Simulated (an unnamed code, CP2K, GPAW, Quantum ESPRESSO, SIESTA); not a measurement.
Code comparison for ScIr2 (P1, 6 atoms in the cell)

Self-consistent single point.

```
ScIr2
1.0
    0.00000     3.68674     3.68674
    3.68674     0.00000     3.68674
    3.68674     3.68674     0.00000
Sc Ir
2 4
Direct
  0.75250   0.74539   0.75199
  0.50347   0.50027   0.50358
  0.12688   0.62509   0.12003
  0.11403   0.13349   0.12263
  0.62593   0.12635   0.12293
  0.12718   0.11942   0.62884
```

All programs got the same cell, k-point mesh and kind of occupations (in the unnamed code's words: kpoints.mp_grid.grid = 4 4 4; scf.occupations.method = fermi_dirac; scf.occupations.width = 0.0073 Ry); potentials, basis and cutoffs are each program's usual ones.

```
code                                                                                                                                 model  pressure (GPa)  largest force (eV/Å)  k-points       cutoff
----------------  ------------------------------------------------------------------------------------------------------------------------  --------------  --------------------  --------  -----------
CP2K                                                  LDA (Pade form), GPW, DZVP-MOLOPT-SR-GTH basis, GTH-PADE potentials (GTH_POTENTIALS)          -18.34                 0.763        36  grid 600 Ry
Quantum ESPRESSO                                                                      LDA (PZ), PSlibrary ultrasoft (LDA) pseudopotentials           -7.97                 0.693        36        55 Ry
GPAW                                                                         LDA (Perdew-Wang 92), GPAW PAW datasets LDA (gpaw-data 1.0.1)           -9.81                 0.639        36       800 eV
SIESTA            LDA PW92, numerical atomic orbitals TZP, PseudoDojo LDA standard norm-conserving potentials (rewritten from UPF to PSML)           -9.00                 0.873        44  grid 400 Ry
unnamed                                                                                                LDA (PW92), PAW files made with PBE           -8.90                 0.674        36      30.9 Ry
```

Size of the force on each atom (eV/Å): Sizes of forces hide their directions.

```csv
code,Sc1,Sc2,Ir3,Ir4,Ir5,Ir6
CP2K,0.149,0.153,0.283,0.558,0.572,0.763
Quantum ESPRESSO,0.145,0.162,0.259,0.529,0.514,0.693
GPAW,0.140,0.157,0.232,0.485,0.474,0.639
SIESTA,0.146,0.162,0.346,0.678,0.651,0.873
unnamed code,0.141,0.157,0.247,0.513,0.497,0.674
```

The spread over the programs that give each value: pressure within 10.37 GPa; largest force within 0.234 eV/Å.

The starting cell comes from a database of computed structures (which also holds hypothetical and non-ambient phases and stackings), without a prior relaxation at this level. Its atoms were displaced at random from the sites of space group no. 227. On the unnamed code's run: Spin-orbit coupling is off. Spin polarisation is off. In the base run, with a pressure of about -9 GPa the cell is away from its equilibrium volume at this level.

### Question
Why do the programs differ, and what cannot be compared?

### Answer
Differences of this kind can come from the potentials, where these differ, and from what each basis and cutoff leave unconverged. The valence holds different numbers of electrons (CP2K 90, Quantum ESPRESSO 58, GPAW 82, SIESTA 90, the unnamed code 90). The zero of total energies and Fermi levels follows the potentials and each program's conventions, so they are not compared here. CP2K and SIESTA use small atom-centred bases, whose incompleteness enters pressures, forces and empty levels differently from a plane-wave cutoff. The unnamed code's pressure is given at a fixed set of plane waves, as the other plane-wave codes print theirs; with its correction for the finite basis it is -8.87 GPa. The unnamed code's smearing width was typed in Ry to four decimals, so it matches the others to a few per cent. The same LDA comes in different parametrisations, which differ slightly. The programs reduce the same mesh by symmetry to different extents, which changes the work and not the result. In the pressure, CP2K (by 9.43) lies more than 1 GPa from the median of the plane-wave programs. In the force vectors, CP2K (by 0.091) and SIESTA (by 0.205) lie more than 0.08 eV/Å from the median of the plane-wave programs.

Left out of this page: ABINIT (stopped by limits of time or memory); FLEUR (not drawn, or without a comparable value).

Keys are those of the unnamed code.
